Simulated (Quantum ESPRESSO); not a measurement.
**Electric field gradients in Rb2InBiF6**

```
BiInRb2F6
1.0
    0.00000     4.87586     4.87586
    4.87586     0.00000     4.87586
    4.87586     4.87586     0.00000
Rb In Bi F
2 1 1 6
Direct
  0.75000   0.75000   0.75000
  0.25000   0.25000   0.25000
  0.50000   0.50000   0.50000
  0.00000   0.00000   0.00000
  0.76625   0.23375   0.23375
  0.23375   0.76625   0.76625
  0.23375   0.76625   0.23375
  0.76625   0.23375   0.76625
  0.23375   0.23375   0.76625
  0.76625   0.76625   0.23375
```
The geometry is a computed Materials Project entry, not a measured one. It is Rb2InBiF6 in Fm-3m; whether this form has been observed was not checked. Stability against distortions was not tested.

Computed: field gradients by a PBE PAW density (pw.x of a modified build of Quantum ESPRESSO, JTH datasets) with the all-electron reconstruction of Petrilli and co-workers, 22.5 Ha, k-mesh 4×4×4 through Γ.

| site | site symmetry | Vzz (a.u.) | η_Q | ∣C_Q∣ (MHz) |
|---|---|---|---|---|
| Rb (atoms 1, 2) | -43m | 0 | – | 0 (⁸⁵Rb) |
| In (atom 3) | m-3m | 0 | – | 0 (¹¹⁵In) |
| Bi (atom 4) | m-3m | 0 | – | 0 (²⁰⁹Bi) |
| F (atoms 5, 6, 7, 8, 9, 10) | 4mm | 0.554 | 0.00 | – |

Quadrupole moments taken as inputs (sizes, barn, from the tables of PySCF and pymatgen): ⁸⁵Rb 0.276, ¹¹⁵In 0.77, ²⁰⁹Bi 0.516.

Principal values are ordered |Vxx| ≤ |Vyy| ≤ |Vzz|, η = (Vxx − Vyy)/Vzz, and C_Q = eQVzz/h is given by its size. Cores are frozen. Against all-electron runs on small test molecules, this scheme's |Vzz| missed by −6 to +4 % (−29 % in KF) on F. The structure is static (0 K, no zero-point motion).
